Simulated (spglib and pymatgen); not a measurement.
Space group Cmcm (No. 63); a = 4.5109 Å, b = 16.9424 Å, c = 7.2310 Å, α = 90.00°, β = 90.00°, γ = 90.00°

| atom | site | symmetry | x | y | z |
|---|---|---|---|---|---|
| La | 4c | m2m | 0.0000 | 0.1176 | 0.7500 |
| In | 4b | 2/m.. | 0.0000 | 0.5000 | 0.0000 |
| In | 4c | m2m | 0.0000 | 0.0761 | 0.2500 |
| In | 8f | m.. | 0.0000 | 0.6898 | 0.0495 |
| Ni | 4c | m2m | 0.0000 | 0.2260 | 0.2500 |

How many optical modes are there at Γ, of which symmetry, and which show in IR and Raman spectra?

Point group mmm, 12 atoms in the primitive cell, 36 modes. Γ = 5Ag + 4B1g + B2g + 5B3g + 2Au + 7B1u + 7B2u + 5B3u. Acoustic: B1u + B2u + B3u. IR active: 6B1u + 6B2u + 4B3u. Raman active: 5Ag + 4B1g + B2g + 5B3g. Silent: 2Au. (Labels as in phonopy's character tables, standard setting.)

Structure: Materials Project mp-20303, relaxed with DFT. (spglib and pymatgen; tolerance 0.01 Å.)
